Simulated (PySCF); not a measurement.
Gas-phase reaction: SnO + 2 SnH4 = 3 SnH2 + H2O

Energies from PySCF (xtb for GFN2), thermal terms from the rigid-rotor harmonic-oscillator model, ideal gas at 1 bar. † marks an energy on the PBE0/def2-TZVP geometry and frequencies; other levels use their own. MP2 freezes the core. All species are closed-shell singlets. Sn: scalar-relativistic def2 core potential, no spin-orbit coupling. SnH2: computed as isolated molecules; such fragments, hydroxides, amides, oligomers or adducts are transient or little studied in the gas. MP2 isn't extrapolated to the basis-set limit.

```csv
level,"ΔH°(298 K), kJ"
BLYP/def2-TZVP†,___
GFN2-xTB,-94
MP2/def2-TZVPP†,___
PBE/def2-SVP,150
PBE0/def2-TZVP,134
r2SCAN/def2-TZVP†,___
```

### Question
Some entries are withheld; supply them.

### Answer

- BLYP/def2-TZVP†, ΔH°(298 K), kJ: 127
- MP2/def2-TZVPP†, ΔH°(298 K), kJ: 192
- r2SCAN/def2-TZVP†, ΔH°(298 K), kJ: 169
